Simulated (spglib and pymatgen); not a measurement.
K3Na2InO4 in P2₁/c

Space group P2₁/c (No. 14); a = 7.352 Å, b = 9.816 Å, c = 12.550 Å, α = 90.00°, β = 125.01°, γ = 90.00°

```tsv
atom	site	symmetry	x	y	z
K	4e	1	0.2183	0.0070	0.4820
K	4e	1	0.0709	0.6622	0.3977
K	4e	1	0.4412	0.2547	0.3376
Na	4e	1	0.2517	0.1653	0.0075
Na	4e	1	0.6848	0.0676	0.2252
In	4e	1	0.2053	0.8665	0.2291
O	4e	1	0.3398	0.0243	0.1824
O	4e	1	0.0915	0.4182	0.2901
O	4e	1	0.1047	0.7055	0.0918
O	4e	1	0.5697	0.2874	0.0828
```

Task: How many optical modes are there at Γ, of which symmetry, and which show in IR and Raman spectra?

Result: Point group 2/m, 40 atoms in the primitive cell, 120 modes. Γ = 30Ag + 30Bg + 30Au + 30Bu. Acoustic: Au + 2Bu. IR active: 29Au + 28Bu. Raman active: 30Ag + 30Bg. Silent: none. (Labels as in phonopy's character tables, standard setting.)

Task: Can this crystal be polar, piezoelectric or chiral, and how many independent tensor components has it?

Result: 
- Point group: 2/m
- Centre of inversion: yes
- Chiral (Sohncke) group: no
- Spontaneous polarisation: forbidden
- Dielectric tensor: 4 independent; non-zero ε11, ε22, ε33, ε13
- Piezoelectric tensor: all zero
- Elastic tensor: 13 independent; non-zero C11, C12, C13, C15, C22, C23, C25, C33, C35, C44, C46, C55, C66

(Cartesian frame: b along y, a along x; Voigt indices.)

Structure: Materials Project mp-553975, relaxed with DFT. By spglib and pymatgen, symprec 0.01 Å.
